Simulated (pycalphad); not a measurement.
An equivalent pycalphad script:

```python
from pycalphad import Database, equilibrium, calculate, variables as v
import numpy as np
db = Database('COST507.tdb')
comps = ['AL', 'TA', 'VA']
phases = ['AL3M_D022', 'AL3TA2_H', 'AL3TA2_L', 'BCC_A2', 'FCC_A1', 'LIQUID', 'SIGMA']
eq = equilibrium(db, comps, phases, {v.X('TA'): 0.1535, v.T: np.arange(3050, 499, -100), v.P: 101325, v.N: 1}, output=['HM', 'SM'])
```

CALPHAD calculation (pycalphad, COST 507 light-alloy database (1999)), 1 atm. No gas phase is included, though pure Al would boil below 3050 K. The data set is of 1999 and partly superseded. Amounts are mole fractions of atoms. Kinetics are ignored, which matters at the lower temperatures.

Results at three of the temperatures:

```
T = 1850.00 K, P = 101325 Pa, N = 1 mol of atoms
G = -125645 J/mol, H = 45030 J/mol, S = 92.26 J/(mol K)  (SER reference)
chemical potentials (J/mol): Al -116508, Ta -176028
phase             fraction      x(Al)      x(Ta)
LIQUID              0.8946     0.8579     0.1421
AL3M_D022           0.1054     0.7500     0.2500
```

```
T = 1450.00 K, P = 101325 Pa, N = 1 mol of atoms
G = -92684 J/mol, H = 18740 J/mol, S = 76.84 J/(mol K)  (SER reference)
chemical potentials (J/mol): Al -78746, Ta -169546
phase             fraction      x(Al)      x(Ta)
AL3M_D022           0.5974     0.7500     0.2500
LIQUID              0.4026     0.9897     0.0103
```

```
T = 750.00 K, P = 101325 Pa, N = 1 mol of atoms
G = -46359 J/mol, H = -7790 J/mol, S = 51.43 J/(mol K)  (SER reference)
chemical potentials (J/mol): Al -27474, Ta -150507
phase             fraction      x(Al)      x(Ta)
AL3M_D022           0.6137     0.7500     0.2500
FCC_A1              0.3863     0.9998   0.000203
```

Changes of the phase set, refined by bisection:

```tsv
T (K)	phases above	phases below
1860.1	liquid	AL3M_D022 + liquid
934.0	AL3M_D022 + liquid	AL3M_D022 + fcc
```

Database names, with the compositions (at.%) that they take in these runs: AL3M_D022: Al 75 Ta 25. FCC_A1 is fcc.
